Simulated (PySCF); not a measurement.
Gas-phase reaction: ZrCl3OH + HCl = ZrCl4 + H2O

Method: PySCF energies (xtb for GFN2) plus ideal-gas RRHO corrections (1 bar). † marks an energy on the PBE0/def2-TZVP geometry and frequencies; other levels use their own. MP2 freezes the core. All species are closed-shell singlets. Zr: scalar-relativistic def2 core potential, no spin-orbit coupling. ZrCl3OH: computed as isolated molecules; such fragments, hydroxides, amides, oligomers or adducts are transient or little studied in the gas. MP2 isn't extrapolated to the basis-set limit.

```tsv
level	ΔH°(298 K), kJ
GFN2-xTB	(withheld)
M06-2X/def2-TZVP†	-10
MP2/def2-SVP†	5
MP2/def2-TZVPP†	-13
PBE/def2-TZVP†	(withheld)
PBE0/def2-QZVP†	(withheld)
PBE0/def2-SVP†	(withheld)
r2SCAN/def2-TZVP†	-9
ωB97M-V/def2-TZVP†	-3
ωB97X-V/def2-TZVP†	0
```

**Question.** Some entries are withheld; supply them.

**Answer.** 
- GFN2-xTB, ΔH°(298 K), kJ: -27
- PBE/def2-TZVP†, ΔH°(298 K), kJ: -9
- PBE0/def2-QZVP†, ΔH°(298 K), kJ: -13
- PBE0/def2-SVP†, ΔH°(298 K), kJ: 3
